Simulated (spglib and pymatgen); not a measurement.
An unreduced description of a crystal follows.

```
CELL_PARAMETERS angstrom
      2.89800    -4.47609    -5.24738
     -5.13505    -1.51798     9.12494
     -6.51994   -11.18175     0.60438
ATOMIC_POSITIONS crystal
  B  0.37116 0.78570 0.41283
  B  0.76628 0.71578 0.94779
  B  0.83620 0.78570 0.41283
  B  0.83620 0.25074 0.41283
  B  0.30124 0.25074 0.41283
  B  0.90612 0.32066 0.87787
  Hf 0.33620 0.26822 0.91283
  Hf 0.33620 0.76822 0.91283
  Ni 0.51996 0.36010 0.18491
  Ni 0.17566 0.85768 0.41283
  Ni 0.60828 0.90426 0.64075
  Ni 0.15244 0.67634 0.64075
  Ni 0.06412 0.36010 0.18491
  Ni 0.17566 0.51822 0.41283
  Ni 0.83620 0.51822 0.41283
  Ni 0.51512 0.85768 0.07337
  Ni 0.81782 0.83930 0.75229
  Ni 0.49674 0.17876 0.41283
  Ni 0.17566 0.85768 0.07337
  Ni 0.51512 0.19714 0.07337
  Ni 0.06412 0.13218 0.18491
  Ni 0.15244 0.44842 0.64075
  Ni 0.51996 0.58802 0.18491
  Ni 0.15728 0.83930 0.75229
  Ni 0.49674 0.17876 0.75229
  Ni 0.60828 0.67634 0.64075
  Ni 0.15728 0.17876 0.75229
  Ni 0.49674 0.51822 0.41283
  Ni 0.85458 0.19714 0.07337
```

### Question
Reduce this cell to its standard setting and name the space group.

### Answer
Cubic, point group m-3m, Pearson symbol cF116; the primitive cell holds 29 atoms. Sites, in one of the equivalent choices of origin:

Space group Fm-3m (No. 225); a = 10.5801 Å, b = 10.5801 Å, c = 10.5801 Å, α = 90.00°, β = 90.00°, γ = 90.00°

```
atom  site  symmetry       x       y       z
----  ----  --------  ------  ------  ------
Hf      8c      -43m  0.2500  0.2500  0.2500
Ni      4a      m-3m  0.0000  0.0000  0.0000
Ni     32f       .3m  0.3860  0.3860  0.3860
Ni     48h      m.m2  0.0000  0.1697  0.1697
B      24e      4m.m  0.0000  0.0000  0.2675
```

Coordinates from mp-1194313 of the Materials Project (computed, not measured). Analysis: spglib and pymatgen, 0.01 Å.
